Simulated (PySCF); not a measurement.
Gas-phase reaction: AlCH₃ + H₂ + (CH₃)₃N = Al(CH₃)₂NH₂ + C₂H₆

Energies from PySCF, thermal terms from the rigid-rotor harmonic-oscillator model, ideal gas at 1 bar. † marks an energy on the PBE0/def2-TZVP geometry and frequencies; other levels use their own. MP2 freezes the core. All species are closed-shell singlets. AlCH₃, Al(CH₃)₂NH₂: computed as isolated molecules; such fragments, hydroxides, amides, oligomers or adducts are transient or little studied in the gas. MP2 isn't extrapolated to the basis-set limit.

PBE/def2-TZVP† gives ΔH°(298 K) = -359 kJ.

Question: What do r2SCAN/def2-TZVP†, PBE0/def2-TZVP, MP2/def2-TZVPP† give?

Answer: r2SCAN/def2-TZVP†: -390 kJ; PBE0/def2-TZVP: -371 kJ; MP2/def2-TZVPP†: -385 kJ. For scale, ΔH°(298 K) is -359 kJ at this level, -369 kJ at ωB97M-V/def2-TZVP†, and runs from -390 to -327 kJ over the 18 levels computed.
